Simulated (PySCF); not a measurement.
Gas-phase reaction: N₂H₂ + 2 HF + 2 SiHF₂ ⇌ 2 HSiNH₂ + 6 F

Energies from PySCF, thermal terms from the rigid-rotor harmonic-oscillator model, ideal gas at 1 bar. † marks an energy on the PBE0/def2-TZVP geometry and frequencies; other levels use their own. CCSD(T) freezes the core. 6-31G* has spherical d functions here. Open shells (unrestricted): SiHF₂ (multiplicity 2), F (multiplicity 2); the rest are closed-shell singlets. Spin-orbit splitting is ignored; it lowers the true energy and changes the entropy of F. B3LYP is the form with VWN-RPA correlation. SiHF₂, HSiNH₂: computed as isolated molecules; such fragments, hydroxides, amides, oligomers or adducts are transient or little studied in the gas. CCSD(T) isn't extrapolated to the basis-set limit.

```tsv
level	ΔH°(298 K), kJ
B3LYP/6-31G*	(withheld)
BLYP/def2-TZVP†	2212
CCSD(T)/def2-SVP†	(withheld)
CCSD(T)/def2-TZVPP†	2139
M06-2X/def2-TZVP†	2190
PBE/def2-SVP	(withheld)
PBE0/def2-SVP†	2044
PBE0/def2-TZVP	2139
r2SCAN/def2-TZVP†	2205
ωB97M-V/def2-TZVP†	(withheld)
```

Problem. Some entries are withheld; supply them.

Solution. 
- B3LYP/6-31G*, ΔH°(298 K), kJ: 2056
- CCSD(T)/def2-SVP†, ΔH°(298 K), kJ: 1955
- PBE/def2-SVP, ΔH°(298 K), kJ: 2202
- ωB97M-V/def2-TZVP†, ΔH°(298 K), kJ: 2147
